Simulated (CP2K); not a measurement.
The C K edge of 2-trifluoromethylpyrrole was computed by TDDFT (CP2K XAS_TDP, aug-cc-pVDZ, TDA) at these levels: PBE0, PBEh(45%) and PBEh(45%) + GW2X. The first three lines of C2 (bonded to C and 3 F) with a strength over 0.0015, energy in eV and strength:

```csv
run,first,second,third
1,296.07 (0.057),296.43 (0.082),298.40 (0.019)
2,289.34 (0.059),289.69 (0.084),291.67 (0.020)
3,283.37 (0.025),284.31 (0.035),284.76 (0.025)
```

Which run is which?

Run 1: PBEh(45%) + GW2X (45 % exact exchange). Run 2: PBEh(45%) (45 % exact exchange). Run 3: PBE0 (25 % exact exchange). Self-interaction lifts the core level, so the uncorrected lines rise with the share of exact exchange. The GW2X run keeps the spacings of its parent: 0.36 eV between the first two lines in run 1, 0.35 eV in run 2. Its shift is +6.73 eV, since the Kohn–Sham level at this share of exchange lies that far above the quasiparticle level.

Wall times in the study that this comes from, which may hold more runs than are used here (CP2K, core-level spectrum, C5H4F3N, 13 atoms, basis aug-cc-pVDZ), all on 2 threads of Arm Neoverse V1, shared host:

| level | runs | wall time |
| --- | --- | --- |
| PBEh(45%), all-electron | 2 | 69 s to 2.5 min each |
| PBE0, all-electron | 1 | 2.4 min |

[Banner, clock and machine lines of the logs are left out without a mark of their own.]

[Logs are printed without paths, hosts, clocks, repeated set-up lines and the standing remarks that a program may print on its own settings, such as how far it seeks lower states.]

[Hosts, paths, dates, database ids (printed as entryN), source tags and the programs' standing remarks are cut or masked in the printed files.]
